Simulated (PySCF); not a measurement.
CCl2F2, SMILES ClC(F)(F)Cl.

Geometry: PBE0-D3(BJ)/def2-SVP.

Computed with PBE0-D3(BJ)/def2-SVP in PySCF.

Frequencies are harmonic and unscaled.

Computed vibrational spectrum:
```tsv
mode	ν (cm⁻¹)	IR (km/mol)	moving atoms (share of kinetic energy)
1	265	0.0	Cl 72 %, F 24 %
2	327	0.0	F 78 %, Cl 22 %
3	443	0.1	Cl 57 %, F 43 %
4	446	1.2	F 67 %, C 17 %, Cl 16 %
5	466	0.2	Cl 57 %, F 43 %
6	689	16.5	F 69 %, C 19 %, Cl 13 %
7	927	416.8	C 89 %
8	1169	338.4	C 68 %, F 32 %
9	1254	257.7	C 72 %, F 28 %
```
